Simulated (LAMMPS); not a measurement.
Size series of Al (fcc), shape sphere: energies at 0 K of the shapes as cut and relaxed, without annealing.

Model: classical MD, pair style eam/fs, file Al_mm.eam.fs (LAMMPS).

```json
[
 {"atoms": "249", "energy above bulk": "0.199 eV/atom"},
 {"atoms": "887", "energy above bulk": "0.129 eV/atom"},
 {"atoms": "1985", "energy above bulk": "0.094 eV/atom"}
]
```
